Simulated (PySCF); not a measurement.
Computed properties of C2H3ClO2Si, SMILES Cl[SiH]1OC=CO1

C2H3ClO2Si, SMILES Cl[SiH]1OC=CO1. Coordinates come from a B3LYP-D3(BJ)/def2-SVP optimisation. This is a generated structure with no PubChem entry under its InChIKey; it may be hypothetical. One conformer was computed; it need not be the lowest. All values are computed for the isolated molecule unless a solvent is named; none is compared with measurement here.

**Structure.** The optimised structure has Cs symmetry. All 21 harmonic modes at B3LYP-D3(BJ)/def2-SVP (PySCF) are real, so it is a minimum. With heavy atoms numbered as in [Cl:1][SiH:2]1[O:3][CH:4]=[CH:5][O:6]1, the shortest bond between them is C4–C5 at 1.342 Å and the longest Cl1–Si2 at 2.057 Å.

**Vibrations.** The strongest infrared lines (harmonic, unscaled, degenerate partners summed) lie at 871 cm⁻¹ (283 km/mol, H 68 %, Si 23 %), 1213 cm⁻¹ (163 km/mol, H 59 %, O 26 %, C 15 %), 1080 cm⁻¹ (96 km/mol, C 38 %, H 35 %, O 27 %). The softest mode is at 109 cm⁻¹ and the zero-point energy is 33.1 kcal/mol.

**Electronic structure.** PBE0/def2-TZVP (PySCF) places the frontier levels at -6.57 and 0.14 eV, a gap of 6.71 eV, and gives a dipole moment of 1.09 D and a mean polarisability of 59.2 bohr³. PBE/def2-TZVP (PySCF) at the same geometry gives -5.38 and -0.79 eV, so its gap is 2.12 eV narrower. An orbital gap is neither the optical nor the fundamental gap.

**Excitations.** TDA-B3LYP/def2-SVPD (PySCF) has S1 at 5.36 eV (231 nm, f = 0.000, dark); the most intense of the 10 singlets computed lies at 6.88 eV (f = 0.16). T1 (TDA) is at 4.06 eV, 1.30 eV under S1. TDA-PBE/def2-SVPD (PySCF) puts S1 at 4.71 eV. No vertical singlet excitation falls in the visible range (under 3.1 eV).

**NMR.** GIAO shifts at PBE0/pcSseg-1 (PySCF) (non-relativistic, atoms alike by connectivity averaged): ¹³C at 141.9 ppm against TMS; ¹H from 6.1 to 7.1 ppm against TMS; ²⁹Si at -1.0 ppm against TMS. Without spin–orbit terms, shifts of atoms bonded to Cl or Br come out too high.
